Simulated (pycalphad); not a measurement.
All values are pycalphad results on the COST 507 light-alloy database (1999) (1 atm), not direct measurements. No gas phase is included, though pure Al would boil below 3050 K. The database dates from 1999; later assessments differ in places, in temperatures and in the compounds included. Kinetics are ignored, which matters at the lower temperatures.

Problem. How does the equilibrium phase assembly of Al-93.22Ta (wt.%) change on cooling from 3050 K to 500 K?

Solution. 
| T (K) | phases above | phases below |
|---|---|---|
| 2410.0 | liquid | bcc + liquid |
| 2270.4 | bcc + liquid | liquid + SIGMA |
| 2023.4 | liquid + SIGMA | SIGMA |
Changes were sought between steps of 75 K, so a narrower field can be missed.

Database names, with the compositions (at.%) that they take in these runs: SIGMA: Ta 67-72 Al 28-33.
